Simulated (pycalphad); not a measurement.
## Effect of Mg content in Cr-Al-Mg

All values are pycalphad results on the COST 507 light-alloy database (1999) (1 atm), not direct measurements. The data set is of 1999 and partly superseded. The system is extrapolated from its subsystems; higher-order compounds may be missing. Phase fractions are per mole of atoms.

One of these alloys has its liquidus at 1305 K, its solidus at 724 K, and holds AL13CR2 0.81, AL11CR2 0.10, ALMG_BETA 0.09 at 500 K. Which?
A) Cr-84.1Al-1.8Mg (at.%)
B) Cr-84.1Al-2.7Mg (at.%)
C) Cr-84.1Al-0.9Mg (at.%)
D) Cr-84.1Al-3.6Mg (at.%)
E) Cr-84.1Al-10.8Mg (at.%)

D, Cr-84.1Al-3.6Mg (at.%). The others: Cr-84.1Al-0.9Mg (at.%), liquidus 1327, solidus 724; Cr-84.1Al-1.8Mg (at.%), liquidus 1320, solidus 724; Cr-84.1Al-2.7Mg (at.%), liquidus 1312, solidus 724; Cr-84.1Al-10.8Mg (at.%), liquidus 1247, solidus 727

Database names, with the compositions (at.%) that they take in these runs: AL11CR2: Al 85 Cr 15; ALMG_BETA: Al 61 Mg 39; AL13CR2: Al 87 Cr 13.
